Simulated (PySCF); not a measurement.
Gas-phase reaction: SO2 + O = SO3

Method: PySCF energies plus ideal-gas RRHO corrections (1 bar). The comparison is the NASA 1993 polynomial table, which mixes measured and estimated data. † marks an energy on the PBE0/def2-TZVP geometry and frequencies; other levels use their own. CCSD(T) freezes the core. Open shells (unrestricted): O (multiplicity 3, electronic degeneracy 9); the rest are closed-shell singlets. Spin-orbit splitting is ignored; it lowers the true energy and changes the entropy of O. CCSD(T) isn't extrapolated to the basis-set limit; its ΔH°(298 K) is -229.1 kJ in def2-SVP and -324.5 kJ in def2-TZVPP. The harmonic model lacks anharmonicity and excited electronic states, which grow with temperature; levels with a mode under 35 cm⁻¹ are left out. Warning, large T1 diagnostic: SO2 (CCSD(T)/def2-TZVPP†).

log10 K (1 bar standard state):

```csv
T (K),table,CCSD(T)/def2-TZVPP†,M06-2X/def2-TZVP†,PBE/def2-SVP,PBE0/def2-QZVP†
500,28.3,25.8,28.1,27.8,29.0
600,22.3,20.2,22.1,21.8,22.8
1800,1.9,1.2,1.9,1.9,2.1
2000,0.9,0.3,0.9,0.9,1.1
2500,-0.9,-1.4,-0.9,-0.9,-0.8
```
Ten kJ in ΔG° is worth 1.04 decades in K at 500 K and 0.21 at 2500 K.
